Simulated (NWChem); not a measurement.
System: CH₅FOSi₂; SMILES F[Si@H]1C[SiH2]O1

```xyz
10

F     -0.0879    -2.0597    -0.6198
Si     0.0050    -0.8530     0.4559
C      1.3655     0.3866     0.0645
Si    -0.1009     1.5524    -0.2473
O     -1.1829     0.2988     0.1685
H     -0.0944    -1.4773     1.7959
H      2.0255     0.6624     0.9008
H      1.9803     0.1331    -0.8125
H     -0.2926     2.0136    -1.6507
H     -0.2151     2.7051     0.6898
```
Atoms are numbered in this order, from 1.

Computed with NWChem. Medium grid unless said otherwise, to which SCAN and Minnesota functionals are sensitive. Structure relaxed at the PBE0/def2-SVP level. Total energies of different functionals are on different scales.

```json
[
 {"level": "PBE/def2-TZVP", "energy (Ha)": "-794.8978", "highest occupied level (eV)": "-7.24", "orbital gap (eV)": "6.04", "dipole (D)": "2.24"},
 {"level": "B3LYP/def2-TZVP", "energy (Ha)": "-795.4762", "highest occupied level (eV)": "-8.29", "orbital gap (eV)": "7.75", "dipole (D)": "2.37"},
 {"level": "CAM-B3LYP/def2-TZVP", "energy (Ha)": "-795.3798", "highest occupied level (eV)": "-9.86", "orbital gap (eV)": "10.50", "dipole (D)": "2.43"},
 {"level": "r2SCAN/def2-TZVP", "energy (Ha)": "-795.2820", "highest occupied level (eV)": "-7.52", "orbital gap (eV)": "6.70", "dipole (D)": "2.29"},
 {"level": "Hartree-Fock/def2-TZVP", "energy (Ha)": "-793.2226", "highest occupied level (eV)": "(withheld)", "orbital gap (eV)": "(withheld)", "dipole (D)": "(withheld)"},
 {"level": "PW6B95/def2-TZVP", "energy (Ha)": "-796.1931", "highest occupied level (eV)": "-8.59", "orbital gap (eV)": "8.23", "dipole (D)": "2.39"}
]
```

Q: Some entries are withheld; supply them.

A: 
- Hartree-Fock/def2-TZVP, highest occupied level (eV): -11.48
- Hartree-Fock/def2-TZVP, orbital gap (eV): 14.16
- Hartree-Fock/def2-TZVP, dipole (D): 2.60
